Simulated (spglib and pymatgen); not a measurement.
# MnHO$_{2}$: one structure

```yaml
crystal:
  lattice:
    - [5.30281, 0.00000, 0.00000]
    - [0.00000, 5.23014, 0.00000]
    - [-2.12701, 0.00000, 4.86913]
  atoms:
    - { symbol: Mn, position: [0.26262, 0.51303, 0.25218] }
    - { symbol: Mn, position: [0.73738, 0.48697, 0.74782] }
    - { symbol: Mn, position: [0.73738, 0.01303, 0.24782] }
    - { symbol: Mn, position: [0.26262, 0.98697, 0.75218] }
    - { symbol: H, position: [0.78017, 0.52394, 0.23214] }
    - { symbol: H, position: [0.21983, 0.47606, 0.76786] }
    - { symbol: H, position: [0.21983, 0.02394, 0.26786] }
    - { symbol: H, position: [0.78017, 0.97606, 0.73214] }
    - { symbol: O, position: [0.12645, 0.37527, 0.87012] }
    - { symbol: O, position: [0.87355, 0.62473, 0.12988] }
    - { symbol: O, position: [0.87355, 0.87527, 0.62988] }
    - { symbol: O, position: [0.12645, 0.12473, 0.37012] }
    - { symbol: O, position: [0.37529, 0.63041, 0.61971] }
    - { symbol: O, position: [0.62471, 0.36959, 0.38029] }
    - { symbol: O, position: [0.62471, 0.13041, 0.88029] }
    - { symbol: O, position: [0.37529, 0.86959, 0.11971] }
```

**Question.** What is the symmetry of this crystal? Give space group, standard cell and sites.

**Answer.** Monoclinic, point group 2/m, Pearson symbol mP16; the primitive cell holds 16 atoms. Sites, in one of the equivalent choices of origin:

Space group P2₁/c (No. 14); a = 5.303 Å, b = 5.230 Å, c = 5.313 Å, α = 90.00°, β = 113.60°, γ = 90.00°

```tsv
atom	site	symmetry	x	y	z
Mn	4e	1	0.7374	0.0130	0.2478
H	4e	1	0.2198	0.0239	0.2679
O	4e	1	0.1264	0.1247	0.3701
O	4e	1	0.3753	0.8696	0.1197
```

Coordinates from mp-29159 of the Materials Project (computed, not measured). (spglib and pymatgen; tolerance 0.01 Å.)
